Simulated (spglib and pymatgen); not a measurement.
Total pair distribution g(r) of the ideal crystal, all pairs weighted alike, broadened by a Gaussian of σ = 0.08 Å:

(r (Å), g(r)): (1.8, 0.00); (1.9, 0.08); (2.0, 0.86); (2.1, 1.92); (2.2, 1.53); (2.3, 1.62); (2.4, 0.73); (2.5, 0.07); (2.6, 0.00); (2.7, 0.01); (2.8, 0.18); (2.9, 1.31); (3.0, 2.90); (3.1, 4.02); (3.2, 3.19); (3.3, 1.60); (3.4, 0.33); (3.5, 0.02); (3.6, 0.04); (3.7, 0.51); (3.8, 1.46); (3.9, 0.88); (4.0, 0.12); (4.1, 0.10); (4.2, 0.28); (4.3, 0.75); (4.4, 1.68); (4.5, 0.99); (4.6, 0.30); (4.7, 0.20); (4.8, 0.90); (4.9, 2.19); (5.0, 1.76); (5.1, 0.47); (5.2, 0.50); (5.3, 2.17); (5.4, 3.56); (5.5, 2.24); (5.6, 0.49); (5.7, 0.03); (5.8, 0.00); (5.9, 0.00); (6.0, 0.03)

Task: Which structure gives this pair distribution?
A. KTl2MoF6, Fm-3m (No. 225), a = b = c = 9.2668 Å, α = β = γ = 90.00°
B. NaMoO3F, P2₁/m (No. 11), a = 6.6578 Å, b = 3.7608 Å, c = 7.3130 Å, α = γ = 90.00°, β = 109.91°
C. NaTl2MoF6, Fm-3m (No. 225), a = b = c = 8.8245 Å, α = β = γ = 90.00°

Result: C, NaTl2MoF6, Fm-3m (No. 225), a = b = c = 8.8245 Å, α = β = γ = 90.00°

Other candidates: NaMoO3F, DFT-relaxed, Materials Project mp-1209982; KTl2MoF6, DFT-relaxed, Materials Project mp-560959.

Structure: Materials Project mp-555970, relaxed with DFT. By spglib and pymatgen, symprec 0.01 Å.
